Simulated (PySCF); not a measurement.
Gas-phase reaction: 4 CH₃Cl ⇌ 2 Cl₂ + C₄H₁₀ (n-butane) + H₂

Method: PySCF energies (xtb for GFN2) plus ideal-gas RRHO corrections (1 bar). 'Table' is the NASA 1993 thermochemical table (part measured, part estimated). S°(298 K) at PBE0/def2-TZVP differs from the NASA 1993 table for C₄H₁₀ (n-butane) (-9 J/mol/K); whether the harmonic model or the table's entry is off was not settled. † marks an energy on the PBE0/def2-TZVP geometry and frequencies; other levels use their own. 6-31G* has spherical d functions here. All species are closed-shell singlets. B3LYP is the form with VWN-RPA correlation. The harmonic model lacks anharmonicity and excited electronic states, which grow with temperature; levels with a mode under 35 cm⁻¹ are left out. Internal rotation in C₄H₁₀ (n-butane) is treated as a harmonic vibration of one conformer, which makes the entropy rough.

```
level               ΔH°(298 K), kJ  minus table  ΔG°(1200 K), kJ
------------------  --------------  -----------  ---------------
table                        202.1            -            241.1
B3LYP/6-31G*                 249.9         47.8            302.5
GFN2-xTB                      83.5       -118.6            137.5
HF/6-31G*                    301.8         99.7            357.3
HF/def2-TZVP†                261.1         59.0            314.1
PBE/def2-TZVP†               195.4         -6.7            248.3
PBE0/def2-SVP†               217.4         15.3            270.4
ωB97M-V/def2-TZVP†           204.6          2.5            257.6
ωB97X-V/def2-TZVP†           214.1         12.0            267.0
```
